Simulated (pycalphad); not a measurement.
Phase fractions of Zr-32.9Al (at.%)

CALPHAD calculation (pycalphad, COST 507 light-alloy database (1999)), 1 atm. The database dates from 1999; later assessments differ in places, in temperatures and in the compounds included. Amounts are mole fractions of atoms. Diffusion is slow at the low end, where real alloys seldom reach equilibrium.

| T (°C) | liquid | AL3ZR5 | bcc | ALZR2 | ALZR3 |
|---|---|---|---|---|---|
| 1427 | 1.000 | - | - | - | - |
| 1327 | - | 0.707 | 0.293 | - | - |
| 1227 | - | - | 0.030 | 0.970 | - |
| 1127 | - | - | 0.025 | 0.975 | - |
| 1027 | - | - | 0.022 | 0.978 | - |
| 927 | - | - | - | 0.948 | 0.052 |
| 827 | - | - | - | 0.948 | 0.052 |
| 727 | - | - | - | 0.948 | 0.052 |
| 627 | - | - | - | 0.948 | 0.052 |
| 527 | - | - | - | 0.948 | 0.052 |
| 427 | - | - | - | 0.948 | 0.052 |
| 327 | - | - | - | 0.948 | 0.052 |
| 227 | - | - | - | 0.948 | 0.052 |

Database names, with the compositions (at.%) that they take in these runs: AL3ZR5: Zr 62 Al 38; ALZR2: Zr 67 Al 33; ALZR3: Zr 75 Al 25.
